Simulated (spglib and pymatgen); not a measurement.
Space group Fm-3m (No. 225); a = b = c = 11.0239 Å, α = β = γ = 90.00°

```json
[
 {"atom": "Hf", "site": "24e", "symmetry": "4m.m", "x": "0.0000", "y": "0.0000", "z": "0.2967"},
 {"atom": "Be", "site": "32f", "symmetry": ".3m", "x": "0.3243", "y": "0.3243", "z": "0.3243"},
 {"atom": "Be", "site": "24d", "symmetry": "m.mm", "x": "0.0000", "y": "0.2500", "z": "0.2500"},
 {"atom": "Be", "site": "4a", "symmetry": "m-3m", "x": "0.0000", "y": "0.0000", "z": "0.0000"},
 {"atom": "Cu", "site": "32f", "symmetry": ".3m", "x": "0.1227", "y": "0.1227", "z": "0.1227"}
]
```

Primitive lattice vectors (Å):
```
0.0000  5.5120  5.5120
5.5120  0.0000  5.5120
5.5120  5.5120  0.0000
```

Question: Compute the reciprocal basis b1, b2, b3 (a_i·b_j = 2π δ_ij).

Answer: rows in 1/Å:
```
-0.5700   0.5700   0.5700
 0.5700  -0.5700   0.5700
 0.5700   0.5700  -0.5700
```

Zone volume 0.7406 Å⁻³.

Question: Reduce the Γ-centred 7×7×7 Monkhorst–Pack mesh by symmetry and time reversal: how many points are left?

Answer: 20 of 343.

The structure is the DFT-relaxed one (GGA, GGA+U or r2SCAN) of Materials Project entry mp-1212455. By spglib and pymatgen, symprec 0.01 Å.
